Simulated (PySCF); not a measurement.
Gas-phase reaction: 6 AlH(CH3)2 + C3H4 (propyne) → 5 Al(CH3)3 + AlH

Computed with PySCF and rigid-rotor harmonic-oscillator thermochemistry at 1 bar. † marks an energy on the PBE0/def2-TZVP geometry and frequencies; other levels use their own. MP2 and CCSD(T) freeze the core. 6-31G* has spherical d functions here. All species are closed-shell singlets. B3LYP is the form with VWN-RPA correlation. Methyl groups turn as free rotors in AlH(CH3)2, Al(CH3)3. AlH(CH3)2: computed as isolated molecules; such fragments, hydroxides, amides, oligomers or adducts are transient or little studied in the gas. MP2 isn't extrapolated to the basis-set limit; its ΔH°(298 K) is -221.1 kJ in def2-SVP and -249.5 kJ in def2-TZVPP. CCSD(T) isn't extrapolated to the basis-set limit. The harmonic model lacks anharmonicity and excited electronic states, which grow with temperature; levels with a mode under 35 cm⁻¹ are left out.

| level | ΔE electronic, kJ | ΔH°(298 K), kJ | ΔS°(298 K), J/K | ΔG°(1600 K), kJ |
|---|---|---|---|---|
| B3LYP/def2-TZVP† | -267 | -228 | -185 | 72 |
| CCSD(T)/def2-SVP† | -266 | -226 | -185 | 74 |
| HF/6-31G* | -243 | -202 | -186 | 100 |
| M06-2X/def2-TZVP† | -320 | -281 | -185 | 19 |
| MP2/def2-SVP† | -260 | -221 | -185 | 79 |
| MP2/def2-TZVPP† | -289 | -249 | -185 | 51 |
| PBE/def2-SVP | -290 | -251 | -185 | 48 |
| PBE0/def2-SVP† | -304 | -265 | -185 | 35 |
| r2SCAN/def2-TZVP† | -294 | -254 | -185 | 46 |
| LDA/def2-TZVP† | -339 | -299 | -185 | 1 |
| ωB97X-V/def2-TZVP† | -289 | -250 | -185 | 50 |
ΔH° is lowest at LDA/def2-TZVP† and highest at HF/6-31G*. No reference value is set beside these.
